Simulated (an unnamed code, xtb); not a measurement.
System: NO$_{3}$, charge -1, multiplicity 1. It need not be the lowest isomer of its formula. Whether it binds its extra electron was not tested at this geometry. 
Coordinates optimised at B3LYP-D3(BJ)/def2-TZVP (unnamed code):
```xyz
4

O     -0.8518    -0.2629    -1.1141
O     -0.7832    -0.2478     0.2678
N      0.3879     0.1181     0.8517
O      1.2955     0.4074     0.1011
```
Charge -1, spin multiplicity 1.

Harmonic wavenumbers from GFN2-xTB (xtb, at its own minimum), cm⁻¹: 267, 494, 806, 969, 1081, 1470.

### Question
Give the harmonic wavenumbers at B3LYP-D3(BJ)/def2-TZVP (unnamed code, finite differences of forces, unscaled).

### Answer
340, 506, 752, 844, 984, 1514 cm⁻¹. Zero-point energy 7.1 kcal/mol.

### Question
From these and the geometry, give the ideal-gas thermochemistry at 298.15 K and 1 atm (rigid rotor, harmonic oscillator).

### Answer
Point group Cs, rotational symmetry number 1. Rotational constants 24.64, 7.642, 5.833 GHz. S(trans) 38.29, S(rot) 23.20, S(vib) 2.39, S(elec, spin only) 0.00, S 63.9 cal/(mol K). H(298) - H(0) 2.87 kcal/mol; G - E(el) -9.1 kcal/mol.
